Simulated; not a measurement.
# Zn3SbN3 (Cm): the dielectric response by several routes, part 2 of 2

How strongly does Zn3SbN3 (Cm) screen? Routes: perturbation theory, a sum over states and the RPA step of G0W0.

Linear response on PBE, plane waves, PAW. Known limits of the many-body steps: not at the basis limit; d shell near the gap, gap tends to lie low; no spin-orbit coupling.

So far. Step 2 (Response to a homogeneous field): One over ε∞ averages 0.13, well under the quarter of exact exchange in PBE0, which by this rule of thumb may open the gap too far. Step 3 (Independent-particle spectrum): The sum gives ε∞ = 7.97, 8.68 and 8.52 without local fields.

**3. Independent-particle spectrum (continued)**

Level of this step: independent-particle optics on PBE, plane waves, PAW; PAW set soft_1.

Independent particles, no local fields, Gaussian width 0.2 eV. Table of loss function by photon energy; read off at these points:

```
photon energy (eV)      xx      yy      zz
               1.0       0       0       0
               2.0  0.0177  0.0126  0.0187
               3.0  0.0465  0.0516  0.0418
               4.0  0.0905  0.0883   0.108
               5.0   0.143   0.133   0.122
               6.0   0.158   0.192   0.170
               7.0   0.194   0.196   0.197
               8.0   0.232   0.253   0.213
               9.0   0.248   0.253   0.223
              10.0   0.270   0.281   0.352
              11.0   0.347   0.303   0.359
              12.0   0.369   0.349   0.330
              13.0   0.400   0.441   0.468
              14.0   0.517   0.651   0.589
              15.0   0.775   0.867   0.814
              16.0    1.26    1.14    1.07
              17.0    1.46    1.51    1.51
              18.0    1.71    1.70    1.77
              18.7    1.90    1.97    1.95
              18.8    1.91    1.94    1.95
              19.0    1.88    1.82    1.90
              20.0    1.40    1.43    1.48
              21.0    1.31    1.32    1.29
              22.0    1.13    1.18    1.05
              23.0   0.907   0.899   0.854
              24.0   0.813   0.831   0.766
              25.0   0.780   0.736   0.728
```

**4. RPA screening from the G0W0 run**

G0W0 replaces the xc potential by the self-energy, built once from these orbitals. Only a window of levels is corrected, while the sums run over the empty bands that the input names. This step takes PAW set soft_1 files.

This step: G0W0 on PBE, plane waves, PAW; PAW set soft_1.

The input, input.yaml:

```yaml
crystal:
  lattice:
    - [3.3938895471, -3.283248115, 0.0]
    - [3.3938895471, 3.283248115, 0.0]
    - [-3.2155964401, 0.0, 4.5561292986]
  atoms:
    - { symbol: Zn, position: [0.64265811, 0.64265811, 0.11808447] }
    - { symbol: Zn, position: [0.75601403, 0.31486041, 0.51982585] }
    - { symbol: Zn, position: [0.31486041, 0.75601403, 0.51982585] }
    - { symbol: Sb, position: [0.06050886, 0.06050886, 0.00241463] }
    - { symbol: "N", position: [0.41103526, 0.94206134, 0.29988336] }
    - { symbol: "N", position: [0.94206134, 0.41103526, 0.29988336] }
    - { symbol: "N", position: [0.698722, 0.698722, 0.81219049] }
kpoints:
  mp_grid: { grid: [4, 4, 4] }
hamiltonian:
  xc: pbe
  pseudopotentials: { kind: paw, paw: { folder: soft_1 } }
scf:
  occupations: { method: fixed }
gw:
  n_empty_bands: 804
  ecut_chi: 230.0
  qp_bands: [v2, c2]
  qp_kpoints: band_edges
  screening: { model: contour_deformation }
```

Started as:

```sh
$ dft run input.yaml --threads 2 --pin off --max-ram 92160MiB --backend cuda --events-out ev --progress --plain --runs-dir out --devices 1 --max-vram 13GiB
```

Numbers of over 12 decimals in the logs are rounded to 6 here.

Output:

```text
GPUs: using 1 of 1 available (devices: 1).
[...]
GPU FFT provider: cuFFT
GPU libraries: cuBLAS 13.8.2, cuFFT 12.4.0, cuSOLVER 12.3.4
Crystal: 7 atoms, lattice volume = 101.538 Å³
Basis set: ecut = 420 eV, 1987 PW (Γ)
Bands: 40, of which v1, the nominal top of the filled ones, is band 33 counted from 1 (32 counted from 0)
Symmetry: 2 space group operations
[...]
k-points: 24 of 64 (time reversal used)
[...]
1    35     11.9221   -10.3239    -4.1249   -14.6183  0.7619    12.0923    12.0916  root
[...]
23    32      7.9664   -26.6342     3.8065   -22.0748  0.7267     7.2001     7.2135  root
    23    33      8.4089   -25.8767     3.5226   -21.6702  0.7258     7.7148     7.7250  root
    23    34     11.7638    -9.1635    -4.1541   -13.4518  0.7659    11.8983    11.8980  root
    23    35     12.5638   -10.0490    -4.3401   -14.5820  0.7468    12.7579    12.7568  root
[key lines of the parts left out:]
SCF converged after 12 iterations
Free energy (F): -17592.767496 eV
Fermi energy:    8.560593 eV
```

Wall time 2.4 min (1 × NVIDIA H100 80GB HBM3 (shared by 6 runs) with 2 threads of AMD EPYC 7R13 (Zen 3), shared host); peak memory 4.5 GiB.

Numbers from this step:

* bands summed: 837
* RPA ε∞ on this mesh (eigenvalues): 7.162, 8.111, 8.150
* plane waves in the screening matrix: 787
* G0W0 gap on the mesh: 2.184 eV
* k of the valence top: 0.25, -0.25, 0
* k of the conduction bottom: 0, 0, 0.25
* starting gap on the mesh: 1.432 eV
* least direct G0W0 gap on the computed points: 2.378 eV

The gap on the mesh goes from 1.43 eV to 2.18 eV, a correction of +0.75 eV. Between the two edge states, bare exchange in place of the xc potential would open the gap by 7.02 eV, and correlation takes back 6.26 eV.

Mean over the mesh in bins of 0.25 1/Å. Static inverse dielectric function, diagonal against length of q+G:

```
length of q+G (Å⁻¹)  static inverse dielectric function, diagonal
               0.36                                         0.167
               0.54                                         0.208
               1.01                                         0.331
               1.24                                         0.400
               1.75                                         0.537
               2.01                                         0.601
               2.50                                         0.706
               2.76                                         0.750
               3.01                                         0.787
               3.49                                         0.843
               3.75                                         0.867
               4.25                                         0.904
               4.50                                         0.918
               5.01                                         0.941
               5.25                                         0.950
               5.50                                         0.957
               6.00                                         0.969
               6.25                                         0.973
               6.75                                         0.981
               7.01                                         0.984
               7.50                                         0.988
               7.70                                         0.990
```

**5. The values together**

Times are wall times on 1 × NVIDIA H100 80GB HBM3 (shared by 6 runs) with 2 threads of AMD EPYC 7R13 (Zen 3), shared host, good to a factor of about two.

```
                                          method                            mesh  ε∞, low  middle  high  mean     time
perturbation theory (local fields and xc kernel)  6×6×6 (response on 216 points)     7.34    8.26  8.39  7.99     88 s
               sum over states (no local fields)                           6×6×6     7.97    8.52  8.68  8.39     61 s
           RPA with local fields, on the GW mesh                           4×4×4     7.16    8.11  8.15  7.81  2.4 min
```

**6. Results**

```yaml
perturbation_theory_local_fields_and_xc_kernel: 7.34, 8.26, 8.39
sum_over_states_no_local_fields: 7.97, 8.52, 8.68
rpa_with_local_fields_on_the_gw_mesh: 7.16, 8.11, 8.15
```

In words: Mean Born effective charge: Zn1 1.77, Zn2 1.99, Sb4 2.18, N5 -2.64, N7 -2.66 e. The ε₂ (xx) has its highest peak at 3.9 eV. The loss function (xx) has its highest peak at 18.8 eV. The sum without local fields gives 8.39 in the mean against 7.99 by perturbation theory; local fields lower ε∞ and the xc kernel gives part of it back, though the sum also carries the error of its own mesh. The RPA values on the 4×4×4 mesh average 0.98 times those of perturbation theory (means 7.81 and 7.99). Without the xc kernel RPA should lie a little lower, and the mean does, by little. PBE usually puts the gap too low, which tends to raise ε∞. Ions are clamped, so the lattice part of the static constant is not in these numbers.

[Paths, hosts, dates, memory and timing lines, banners, echoed tables and standing remarks are left out of the program output.]

[Logs are printed without paths, hosts, clocks, repeated set-up lines and the standing remarks that a program may print on its own settings, such as how far it seeks lower states.]

[Runs of the session that timed out or met a known fault of the program may be left out.]

[Cells called generated may have been cut or substituted from an entry of the Crystallography Open Database or the Materials Project.]

[Hosts, paths, dates, database ids (printed as entryN), source tags and the programs' standing remarks are cut or masked in the printed files.]
